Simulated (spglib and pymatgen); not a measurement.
Space group P-3 (No. 147); a = b = 9.521 Å, c = 3.864 Å, α = β = 90.00°, γ = 120.00°

```csv
atom,site,symmetry,x,y,z
Tb,2d,3..,0.6667,0.3333,0.2506
P,1b,-3..,0.0000,0.0000,0.5000
P,6g,1,0.1195,0.4053,0.2443
Rh,6g,1,0.2608,0.1089,0.2495
Rh,6g,1,0.0679,0.6181,0.2497
```

Question: What layers does a cut along (001) meet, and what is the surface unit cell?

Answer: Surface mesh 9.521 Å × 9.521 Å, angle 120.0°, area 78.51 Å². The stacking repeats (up to a lateral shift) every 3.864 Å. Layers (atoms within 0.1 Å grouped), per mesh:

```tsv
layer	height (Å)	atoms	gap to next (Å)
1	0.01	P3 Rh6 Tb	0.97
2	0.99	P	0.97
3	1.96	Tb Rh6 P3	1.92
```

The structure is the DFT-relaxed one (GGA, GGA+U or r2SCAN) of Materials Project entry mp-1217817. Worked out with spglib and pymatgen to 0.01 Å.
